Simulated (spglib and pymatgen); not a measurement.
**Rb₃SbF₆ in Fm-3m**

```cif
data_F24Rb12Sb4
_chemical_formula_sum 'Rb12 Sb4 F24'
_space_group_name_H-M_alt 'Fm-3m'
_space_group_IT_number 225
_space_group_name_Hall '-F 4 2 3'
_cell_length_a 9.57327
_cell_length_b 9.57327
_cell_length_c 9.57327
_cell_angle_alpha 90.000
_cell_angle_beta 90.000
_cell_angle_gamma 90.000
loop_
_atom_site_label
_atom_site_type_symbol
_atom_site_symmetry_multiplicity
_atom_site_Wyckoff_symbol
_atom_site_fract_x
_atom_site_fract_y
_atom_site_fract_z
_atom_site_occupancy
Rb1 Rb 8 c 0.25000 0.25000 0.25000 1
Rb2 Rb 4 b 0.50000 0.50000 0.50000 1
Sb1 Sb 4 a 0.00000 0.00000 0.00000 1
F1 F 24 e 0.00000 0.00000 0.22715 1
```

### Question
Decompose the zone-centre vibrations into irreducible representations and say which are IR or Raman active.

### Answer
Point group m-3m, 10 atoms in the primitive cell, 30 modes. Γ = A1g + Eg + T1g + 2T2g + 5T1u + T2u. Acoustic: T1u. IR active: 4T1u. Raman active: A1g + Eg + 2T2g. Silent: T1g + T2u. (Labels as in phonopy's character tables, standard setting.)

Structure: Materials Project mp-1113923, relaxed with DFT. By spglib and pymatgen, symprec 0.01 Å.
